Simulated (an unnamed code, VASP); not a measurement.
# TaF3 in two plane-wave programs

One calculation is typed for both programs; each brings its own data sets. How far apart do they land? Of the first pair: The structure shown is the start of the unnamed-code relaxation below; VASP solves that cell, so the two are compared at the walk's first step.

Main program and level: unnamed code; plane waves, with VASP 6.6.1 beside it; PBEsol.

## Step 1: The structure

The cell holds 8 atoms: 2 Ta and 6 F. Cell: a = 5.188 Å, b = 5.188 Å, c = 28.448 Å, α = 90.0°, β = 90.0°, γ = 120.0°. Vacuum lies along c. The height across the vacuum is the one that the program set for its solve, not the one typed.

Coordinates:

```cif
data_structure
_symmetry_space_group_name_H-M 'P 1'
_symmetry_Int_Tables_number 1
_cell_length_a 5.1875
_cell_length_b 5.1875
_cell_length_c 28.4480
_cell_angle_alpha 90.000
_cell_angle_beta 90.000
_cell_angle_gamma 120.000
_cell_volume 662.98
loop_
_atom_site_label
_atom_site_type_symbol
_atom_site_fract_x
_atom_site_fract_y
_atom_site_fract_z
_atom_site_occupancy
Ta1 Ta 0.33333 0.66667 0.32206 1
Ta2 Ta 0.66667 0.33333 0.32206 1
F3 F 0.36000 0.00000 0.36291 1
F4 F 0.00000 0.36000 0.36291 1
F5 F 0.64000 0.64000 0.36291 1
F6 F 0.64000 0.00000 0.28121 1
F7 F 0.00000 0.64000 0.28121 1
F8 F 0.36000 0.36000 0.28121 1
```

## Step 2: unnamed code: relaxation, PBEsol

The unnamed code runs on its default PAW (the set named soft_2) files.

The two programs are compared at the cell with which this relaxation starts, whose forces are those of its first step.

Input file input.yaml:

```yaml
crystal:
  lattice:
    - [5.1875, 0.0, 0.0]
    - [-2.59375, 4.4925067821, 0.0]
    - [0.0, 0.0, 18.324]
  atoms:
    - { symbol: Ta, position: [0.3333333333, 0.6666666667, 0.5] }
    - { symbol: Ta, position: [0.6666666667, 0.3333333333, 0.5] }
    - { symbol: F, position: [0.36, 0.0, 0.5634141017] }
    - { symbol: F, position: [0.0, 0.36, 0.5634141017] }
    - { symbol: F, position: [0.64, 0.64, 0.5634141017] }
    - { symbol: F, position: [0.64, 0.0, 0.4365858983] }
    - { symbol: F, position: [0.0, 0.64, 0.4365858983] }
    - { symbol: F, position: [0.36, 0.36, 0.4365858983] }
  periodic: [true, true, false]
kpoints:
  mp_grid: { grid: [6, 6, 1] }
hamiltonian:
  xc: pbesol
scf:
  occupations: { method: fermi_dirac, width: 0.02 }
relax:
  f_tol: 0.01
  max_steps: 80
  cell: {}
```

The run is started by

```sh
> dft run input.yaml --threads 4 --pin off --max-ram 14745MiB --backend cpu --events-out ev --progress --plain --runs-dir out
```

Numbers of over 12 decimals in the logs are rounded to 6 here.

What it wrote:

```text
Warning: crystal.periodic: the lattice vector that does not repeat stood 0.000° off the slab's normal, 18.324 Å along it as the deck builds it. The run solves the slab on a vector along the normal, 28.448 Å long, with every atom where it was (on the deck's vector they left 16.00 Å outside them, and the widest stretch free of ions among them is 1.16 Å). A fractional position that the run reports is one of the run's ce [...]
crystal.periodic: the lattice vector that does not repeat stood 0.000° off the slab's normal, 18.324 Å along it as the deck builds it. The run solves the slab on a vector along the normal, 28.448 Å long, with every atom where it was (on the deck's vector they left 16.00 Å outside them, and the widest stretch free of ions among them is 1.16 Å). A fractional position that the run reports is one of the run's cell, which [...]
Engine: dft, aarch64-unknown-linux-gnu
Pseudopotentials: kind: paw
Pseudopotential: Ta, paw, valence charge 13, recommended cutoff 420 eV (normal), Ta.paw
Pseudopotential: F, paw, valence charge 7, recommended cutoff 420 eV (normal), F.paw
Functional definition: PBEsol
  exchange = pbesol_x
  correlation = pbesol_c
Crystal: 8 atoms, lattice volume = 662.977 Å³
Basis set: ecut = 420 eV, 12953 PW (Γ), exchange–correlation on 72×72×384 points (8 copies of the dense FFT grid, shifted against one another)
Bands: 42, of which v1, the nominal top of the filled ones, is band 34 counted from 1 (33 counted from 0)
Symmetry: 12 space group operations
Space group: P-31m (ITA 162), of the structure as read, at distance tolerance 8.7e-5 Å
k-points: 7 of 36
Non-local potential: Ta, projectors of the file, l = 0: 3, l = 1: 2, l = 2: 2, l = 3: 1
Non-local potential: F, projectors of the file, l = 0: 2, l = 1: 2, l = 2: 1
PAW form: soft (Blöchl's): semilocal exchange-correlation on the pseudo side does not see the compensation charge
PAW frozen core: Ta, regenerated for the run's functional, and the local potential with it (the file was generated under x = pbe(κ = 0.804, μ = 0.219515), c = pbe(β = 0.066725))
PAW frozen core: F, regenerated for the run's functional, and the local potential with it (the file was generated under x = pbe(κ = 0.804, μ = 0.219515), c = pbe(β = 0.066725))
PAW one-centre angular grid: Ta, 590 points (default); XC on 64 Gauss nodes
[...]
iter 1 solved again at ethr=1.99e-7 eV; its pass at ethr=3.10e-3 eV (dr2=1.35e-4 eV) is discarded
SCF iter   1: F=—  HF=-24418.867922 eV  |F-HF|=—  |Δ(HF+E_count)|=         —  Δρ=3.98e-4  dr2=1.22e-4  ethr=1.99e-7  ⟨swp⟩=6.0  Hψ=3090  notcnv=0
preconditioner: auto → LDOS  [metal: Δε(μ)=0.021 eV  Ē_g=13.811 eV  σ=0.020 eV  W_gap=0.26  n_scr=82 (ndim 8)  ℏωp=11.2 eV  f_vac=0.808  D(μ)=8.75/eV (n_scr^D=56)  β→1.0]
SCF iter   2: F=—  HF=-24418.868009 eV  |F-HF|=—  |Δ(HF+E_count)|=   8.72e-5  Δρ=1.58e-4  dr2=6.18e-5  ethr=1.80e-7  ⟨swp⟩=2.6  Hψ=490  notcnv=0
SCF iter   3: F=—  HF=-24418.868008 eV  |F-HF|=—  |Δ(HF+E_count)|=   7.07e-7  Δρ=1.90e-5  dr2=1.35e-6  ethr=9.09e-8  ⟨swp⟩=3.0  Hψ=618  notcnv=0
SCF iter   4: F=—  HF=-24418.868046 eV  |F-HF|=—  |Δ(HF+E_count)|=   3.76e-5  Δρ=9.65e-6  dr2=6.55e-7  ethr=1.98e-9  ⟨swp⟩=3.1  Hψ=626  notcnv=0
SCF iter   5: F=—  HF=-24418.868047 eV  |F-HF|=—  |Δ(HF+E_count)|=   9.65e-7  Δρ=7.70e-6  dr2=3.22e-7  ethr=9.64e-10  ⟨swp⟩=2.1  Hψ=361  notcnv=0
SCF iter   6: F=—  HF=-24418.868047 eV  |F-HF|=—  |Δ(HF+E_count)|=   3.86e-7  Δρ=2.13e-6  dr2=2.21e-8  ethr=4.73e-10  ⟨swp⟩=2.6  Hψ=478  notcnv=0
SCF iter   7: F=—  HF=-24418.868047 eV  |F-HF|=—  |Δ(HF+E_count)|=   1.84e-7  Δρ=6.23e-7  dr2=2.04e-9  ethr=3.25e-11  ⟨swp⟩=3.4  Hψ=601  notcnv=0
SCF iter   8: F=—  HF=-24418.868047 eV  |F-HF|=—  |Δ(HF+E_count)|=   2.20e-8  Δρ=2.35e-7  dr2=1.52e-10  ethr=3.00e-12  ⟨swp⟩=3.7  Hψ=652  notcnv=0
SCF iter   9: F=-24418.868047 eV  HF=-24418.868047 eV  |F-HF|=2.62e-9  |Δ(HF+E_count)|=   1.29e-8  Δρ=1.12e-7  dr2=2.95e-11  ethr=1.00e-12  ⟨swp⟩=7.6  Hψ=1507  notcnv=0
SCF 8 converged in 9 iterations: F = -24418.868047 eV  dr2 = 2.95e-11
relax step   8: F+E_penalty+E_count = -24418.86804723 eV  Δ(F+E_penalty+E_count) = +2.787e-2 eV  max|allowed force component| = 1.760e-3 eV/Å  Δτ_max = 0.0000 Å  P = -0.353 N/m  Ω = 568.842 Å³  fix = [c, alpha, beta]  reactions: c -0.000 N/m  stress off target by 3.53e-1 N/m on what of the cell is left free  SCF on the basis re-selected at this cell (its energy is not comparable with the rows above)  (9 SCF iters)
[...]
relax step   9: F+E_penalty+E_count = -24418.87235112 eV  Δ(F+E_penalty+E_count) = -4.304e-3 eV  max|allowed force component| = 5.486e-3 eV/Å  Δτ_max = 0.0037 Å  P = +0.042 N/m  Ω = 565.271 Å³  energy of the carried Pulay correction = +3.149e-3 eV  fix = [c, alpha, beta]  reactions: c +0.000 N/m  (5 SCF iters, dr2 threshold 2.05e-7 eV, accepted)
[...]
relax step  10: F+E_penalty+E_count = -24418.86917699 eV  Δ(F+E_penalty+E_count) = +3.174e-3 eV  max|allowed force component| = 5.592e-3 eV/Å  Δτ_max = 0.0000 Å  P = +0.014 N/m  Ω = 565.271 Å³  fix = [c, alpha, beta]  reactions: c +0.000 N/m  stress off target by 1.44e-2 N/m on what of the cell is left free  SCF on the basis re-selected at this cell (its energy is not comparable with the rows above)  (7 SCF iters)
basis re-selected at this cell: Δ(F+E_penalty+E_count) = +3.174e-3 eV, ΔP = -0.028 N/m vs the last step (what re-selecting the basis moved, of the pressure what is left beyond the Pulay correction that the steps carried, after the strain that the cell walked since its last selection, with what the two solves' SCF thresholds leave and, on support functions, any second-order correction that the steps lacked; it is no m [...]
SCF converged after 7 iterations
Free energy (F): -24418.869177 eV
Harris-Foulkes:  -24418.869177 eV  (|F-HF|=2.18e-10)
Internal energy: -24418.858454 eV  (E = F + TS)
E sigma→0 (E₀):  -24418.863816 eV
Entropy (-TS):   -0.010723 eV (-1.340 meV/atom)
Fermi energy:    -5.780601 eV
--- Per-component energies (eV) ---
  E_band       = -1630.821193
  E_kinetic    = 1968.613363
  E_local      = -127064.575308  (includes V_loc(G=0)·N_el)
  E_nonlocal   = 477.230595
  E_hartree    = 62311.781480
  E_xc         = -902.116069
  E_vxc        = -1011.264821  (∫ρ·V_xc dr)
  E_paw        = -17706.501806  (= ΣΔE_a)
  E_vpaw       = -624.400469  (= ΣTr[D̂ρ^β])
  E_aug_tail   = 0.012713  (compensation charges beyond the density's cutoff)
  E_ewald      = 56496.014630
  E_core_change = 0.681949  (= ΣΔE_core)
  E_smearing   = -0.010723  (= −TS)
  E_closure    = 0.000000  (closes the sum)
  Σ components = -24418.869177   (vs F -24418.869177, Δ=0.00e0)
--- Forces (eV/Å), atoms counted from 1 ---
  atom   1  Ta     0.00000000    -0.00000000    -0.00000000
  atom   2  Ta    -0.00000000     0.00000000     0.00000000
  atom   3  F      0.00559167     0.00000000    -0.00363175
  atom   4  F     -0.00279584     0.00484253    -0.00363175
  atom   5  F     -0.00279584    -0.00484253    -0.00363175
  atom   6  F     -0.00559167    -0.00000000     0.00363175
  atom   7  F      0.00279584    -0.00484253     0.00363175
  atom   8  F      0.00279584     0.00484253     0.00363175
  max |Σ_I F_I| component: 9.11e-18 eV/Å
--- 2D stress c σ (N/m, compression-positive) ---
        0.014360       0.000000      -0.000000
        0.000000       0.014360      -0.000000
       -0.000000      -0.000000       0.000000
  P = ½ c Tr σ = 0.0144 N/m
--- Relaxed structure (8 steps of the walk, 8 accepted, 2 SCFs on fresh bases) ---
  F+E_penalty+E_count = -24418.86917699 eV   max|allowed force component| = 5.592e-3 eV/Å   (the final SCF, on the basis selected at the relaxed cell)
  cell:  # Å, volume = 565.2707 Å³
    - [4.790017, 0, 0]
    - [-2.395008, 4.148276, 0]
    - [0, 0, 28.448000]
  atoms:
    - { symbol: Ta, position: [0.333333, 0.666667, 0.322061] }
    - { symbol: Ta, position: [0.666667, 0.333333, 0.322061] }
    - { symbol: F, position: [0.339073, 8.688084426462468e-19, 0.369349] }
    - { symbol: F, position: [0, 0.339073, 0.369349] }
    - { symbol: F, position: [0.660927, 0.660927, 0.369349] }
    - { symbol: F, position: [0.660927, 8.688084426462516e-19, 0.274774] }
    - { symbol: F, position: [-5.551115123125783e-17, 0.660927, 0.274774] }
    - { symbol: F, position: [0.339073, 0.339073, 0.274774] }
```

The job ended after 26 s (4 threads of Arm Neoverse V2, shared host; peak memory 1.1 GiB).

In the SCF lines HF is the Harris–Foulkes energy and dr2 the Hartree energy of the density residual, in eV; the loop may stop once dr2 is under the threshold and the program's other checks hold. Hψ counts applications of the Hamiltonian.

## Step 3: VASP: single point, PBEsol, start cell, pair 1

The same cell, functional, mesh and smearing now go to VASP, with its own data sets.

Lines of VASP's logs that name or quote its potential files are left out.

Input file INCAR:

```
SYSTEM = TaF3
PREC = Accurate
ENCUT = 520
EDIFF = 1E-06
NELM = 120
ISMEAR = -1
SIGMA = 0.02
LREAL = .FALSE.
ALGO = Normal
GGA = PS
NBANDS = 40
LASPH = .TRUE.
LORBIT = 11
LWAVE = .FALSE.
LCHARG = .FALSE.
ISIF = 2
LDIPOL = .TRUE.
IDIPOL = 3
DIPOL = 0.5 0.5 0.322
LVHAR = .TRUE.
GGA_COMPAT = .FALSE.
NELMDL = -8
KPAR = 2
```

Input file POSCAR:

```
TaF3
1.0
    5.1875000000      0.0000000000      0.0000000000
   -2.5937500000      4.4925070000      0.0000000000
    0.0000000000      0.0000000000     28.4480000000
Ta F
2 6
Direct
    0.3333333704      0.6666667409      0.3220613048
    0.6666666296      0.3333332591      0.3220613048
    0.3600000000      0.0000000000      0.3629077615
    0.9999999421      0.3599998843      0.3629077615
    0.6399999466      0.6399998932      0.3629077615
    0.6400000000      0.0000000000      0.2812148481
    0.9999999466      0.6399998932      0.2812148481
    0.3599999421      0.3599998843      0.2812148481
```

Input file KPOINTS:

```
Automatic mesh
0
Gamma
6 6 1
0 0 0
```

The projector-augmented-wave data sets are Ta_pv and F (PBE family, release 64).

The run is started by

```sh
> mpirun -np 2 vasp_std
```

What it wrote:

```text
[banner, memory and clock lines left out]
running    2 mpi-ranks, on    1 nodes
 distrk:  each k-point on    1 cores,    2 groups
 distr:  one band on    1 cores,    1 groups

 POSCAR found type information on POSCAR TaF
 POSCAR found :  2 types and       8 ions
|                                                                             |
|               ----> ADVICE to this user running VASP <----                  |
|                                                                             |
|     You enforced a specific xc type in the INCAR file but a different       |
|     [... a line on the potential file left out ...]
|     I HOPE YOU KNOW WHAT YOU ARE DOING!                                     |
|                                                                             |

 LDA part: xc-table for (Slater+PW92), standard interpolation
 POSCAR, INCAR and KPOINTS ok, starting setup
 FFT: planning ... GRIDC
 FFT: planning ... GRID_SOFT
 FFT: planning ... GRID
 WAVECAR not read
 entering main loop
       N       E                     dE             d eps       ncg     rms          rms(c)
DAV:   1     0.618748455902E+03    0.61875E+03   -0.28825E+04   720   0.121E+03
DAV:   2     0.406875111264E+02   -0.57806E+03   -0.56547E+03   816   0.296E+02
DAV:   3    -0.565427530773E+02   -0.97230E+02   -0.94553E+02   680   0.124E+02
DAV:   4    -0.594827444939E+02   -0.29400E+01   -0.27690E+01   688   0.219E+01
DAV:   5    -0.595663760371E+02   -0.83632E-01   -0.81585E-01   728   0.299E+00
DAV:   6    -0.595682211184E+02   -0.18451E-02   -0.18429E-02   688   0.443E-01
DAV:   7    -0.595682833874E+02   -0.62269E-04   -0.62261E-04   712   0.730E-02
DAV:   8    -0.595682864446E+02   -0.30572E-05   -0.30562E-05   712   0.153E-02    0.348E+01
DAV:   9    -0.552389156327E+02    0.43294E+01   -0.22742E+01   672   0.301E+01    0.179E+01
DAV:  10    -0.551724089000E+02    0.66507E-01   -0.12145E+00   640   0.684E+00    0.749E+00
DAV:  11    -0.551536282164E+02    0.18781E-01   -0.10104E-01   696   0.222E+00    0.513E-01
DAV:  12    -0.551533075438E+02    0.32067E-03   -0.17502E-02   648   0.780E-01    0.332E-01
DAV:  13    -0.551535445698E+02   -0.23703E-03   -0.11597E-03   720   0.240E-01    0.128E-01
DAV:  14    -0.551537257961E+02   -0.18123E-03   -0.25519E-04   672   0.104E-01    0.286E-02
[...]
DAV:  18    -0.551543328918E+02   -0.13395E-03   -0.15002E-05   656   0.122E-02    0.302E-03
DAV:  19    -0.551544163920E+02   -0.83500E-04   -0.36921E-06   600   0.651E-03    0.156E-03
DAV:  20    -0.551544782565E+02   -0.61865E-04   -0.29804E-06   560   0.417E-03    0.148E-03
DAV:  21    -0.551545026561E+02   -0.24400E-04   -0.11699E-06   488   0.264E-03    0.378E-04
DAV:  22    -0.551545108569E+02   -0.82009E-05   -0.23063E-07   456   0.131E-03    0.230E-04
DAV:  23    -0.551545159071E+02   -0.50501E-05   -0.18479E-07   440   0.976E-04    0.197E-04
DAV:  24    -0.551545175129E+02   -0.16058E-05   -0.76169E-08   424   0.757E-04    0.859E-05
DAV:  25    -0.551545180039E+02   -0.49104E-06   -0.35861E-08   424   0.466E-04
   1 F= -.55154518E+02 E0= -.55147502E+02  d E =-.140322E-01
```

Parts of OUTCAR (step 3):

```text
ion  position               nearest neighbor table
   1  0.333  0.667  0.322-   3 2.03   6 2.03   7 2.03   5 2.03   4 2.03   8 2.03   2 3.00   2 3.00
                             2 3.00
   2  0.667  0.333  0.322-   6 2.03   3 2.03   7 2.03   5 2.03   4 2.03   8 2.03   1 3.00   1 3.00
                             1 3.00
   3  0.360  0.000  0.363-   1 2.03   2 2.03
   4  1.000  0.360  0.363-   2 2.03   1 2.03
   5  0.640  0.640  0.363-   2 2.03   1 2.03
   6  0.640  0.000  0.281-   2 2.03   1 2.03
   7  1.000  0.640  0.281-   2 2.03   1 2.03
   8  0.360  0.360  0.281-   2 2.03   1 2.03

  LATTYP: Found a hexagonal cell.
 ALAT       =     5.1875000000
 C/A-ratio  =     5.4839518072

 Subroutine GETGRP returns: Found 12 space group operations
 (whereof  6 operations were pure point group operations)

The static configuration has the point symmetry C_3v.
 The point group associated with its full space group is D_3d.

 Found      7 irreducible k-points:

   k-points           NKPTS =      7   k-points in BZ     NKDIM =      7   number of bands    NBANDS=     40

   dimension x,y,z NGX =    40 NGY =   40 NGZ =  216
   dimension x,y,z NGXF=    80 NGYF=   80 NGZF=  432

   ENCUT  =  520.0 eV  38.22 Ry    6.18 a.u.   9.65  9.65 52.89*2*pi/ulx,y,z

   NELECT =      64.0000    total number of electrons

 k-points in reciprocal lattice and weights: Automatic mesh
   0.00000000  0.00000000  0.00000000       0.028
   0.16666667  0.00000000  0.00000000       0.167
   0.33333333 -0.00000000  0.00000000       0.167
   0.50000000  0.00000000  0.00000000       0.083
   0.16666667  0.16666667  0.00000000       0.167
   0.33333333  0.16666667  0.00000000       0.333
   0.33333333  0.33333333  0.00000000       0.056

 dipolmoment           0.000000      0.000000     -0.000003 electrons x Angstroem

 average (electrostatic) potential at core
       1 -46.9621       2 -46.9621       3 -85.2414       4 -85.2414       5 -85.2414
       6 -85.2413       7 -85.2413       8 -85.2413

 E-fermi :  -2.5686

 k-point     1 :       0.0000    0.0000    0.0000
  band No.  band energies     occupation
    ...
     26      -9.8316      2.00000
     27      -9.8266      2.00000
     28      -9.8266      2.00000
     29      -9.7531      2.00000
     30      -9.7531      2.00000
     31      -2.2313      0.00000
     32      -2.0268      0.00000
     33      -2.0268      0.00000
     34      -1.9667      0.00000
     35      -1.9666      0.00000
    ...

 k-point     2 :       0.1667    0.0000    0.0000
  band No.  band energies     occupation
    ...
     27      -9.9158      2.00000
     28      -9.8122      2.00000
     29      -9.8032      2.00000
     30      -9.7435      2.00000
     31      -2.5903      1.49659
     32      -2.2960      0.00000
     33      -2.2481      0.00000
     34      -1.7263      0.00000
     35      -1.6070      0.00000
     36      -1.1037      0.00000
    ...

 k-point     3 :       0.3333   -0.0000    0.0000
  band No.  band energies     occupation
    ...
     27      -9.9987      2.00000
     28      -9.8390      2.00000
     29      -9.7466      2.00000
     30      -9.7184      2.00000
     31      -2.9679      2.00000
     32      -2.5264      0.21682
     33      -2.4947      0.04850
     34      -1.5459      0.00000
     35      -1.2779      0.00000
     36      -0.7192      0.00000
    ...

  Total        1.9749204      1.9749206     12.9775666      0.0000000      0.0000000      0.0000000
  in kB        4.7726717      4.7726721     31.3621073      0.0000000      0.0000000      0.0000000
  external PRESSURE =      13.6358170 kB  Pullay stress =       0.0000000 kB

  energy-cutoff  :      520.00
  volume of cell :      662.98
      direct lattice vectors                 reciprocal lattice vectors
     5.187500000  0.000000000  0.000000000     0.192771084  0.111296432  0.000000000
    -2.593750000  4.492507000  0.000000000     0.000000000  0.222592864  0.000000000
     0.000000000  0.000000000 28.448000000     0.000000000  0.000000000  0.035151856

 POSITION                                       TOTAL-FORCE (eV/Angst)
 -----------------------------------------------------------------------------------
     -0.00000      2.99501      9.16200        -0.000000      0.000000      0.000000
      2.59375      1.49750      9.16200         0.000000      0.000000      0.000000
      1.86750      0.00000     10.32400        -1.395074      0.000000      1.903078
      4.25375      1.61730     10.32400         0.697537     -1.208170      1.903078
      1.66000      2.87520     10.32400         0.697537      1.208170      1.903078
      3.32000      0.00000      8.00000         1.395074      0.000000     -1.903078
      3.52750      2.87520      8.00000        -0.697537      1.208170     -1.903078
      0.93375      1.61730      8.00000        -0.697537     -1.208170     -1.903078
 -----------------------------------------------------------------------------------
    total drift:                                0.000001      0.003787      0.000860

  FREE ENERGIE OF THE ION-ELECTRON SYSTEM (eV)
  ---------------------------------------------------
  free  energy   TOTEN  =       -55.1545180039 eV

  energy  without entropy=      -55.1404858001  energy(sigma->0) =      -55.14750190

 vacuum level on the upper side and lower side of the slab         1.250         1.250

 total charge
# of ion       s       p       d       tot
------------------------------------------
    1        0.246   6.205   2.449   8.901
    2        0.246   6.205   2.449   8.901
    3        1.738   4.365   0.000   6.103
    4        1.738   4.365   0.000   6.103
    5        1.738   4.365   0.000   6.103
    6        1.738   4.365   0.000   6.103
    7        1.738   4.365   0.000   6.103
    8        1.738   4.365   0.000   6.103
--------------------------------------------------
tot         10.919  38.603   4.898  54.420

[... 3 further parts left out ...]
```

[end of part 1 of 2]

[Lines on the potential files, build, host, timing and source positions are cut from VASP's logs without a mark.]

[Logs are printed without paths, hosts, clocks, repeated set-up lines and the standing remarks that a program may print on its own settings, such as how far it seeks lower states.]

[Hosts, paths, dates, database ids (printed as entryN), source tags and the programs' standing remarks are cut or masked in the printed files.]

[VASP runs that did not converge can be left out without a line of their own.]
